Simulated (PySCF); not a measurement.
C2Br2ClF, SMILES FC(Cl)=C(Br)Br.

Coordinates come from a PBE-D3(BJ)/def2-SVP optimisation. The structure was generated by enumeration, and PubChem lists no compound with its InChIKey, so it may never have been made.

All values below come from CAM-B3LYP/def2-TZVP (PySCF).

The molecule is in vacuum.

**Question.** Estimate the frontier levels, gap, dipole moment and polarisability. (Estimate from the structure and the level; the computed values follow.)

**Answer.** 
```yaml
highest_occupied_level: -8.55 eV
lowest_empty_level: 0.03 eV
orbital_gap: 8.58 eV
dipole_moment: 0.54 D
quadrupole, principal values (traceless, Buckingham form, about the centre of nuclear charge): -1.91, -1.78, 3.69 D·Å
mean_static_polarisability: 75.3 bohr³ (11.16 Å³)
polarisability_principal_values: 46.6, 80.8, 98.4 bohr³
```
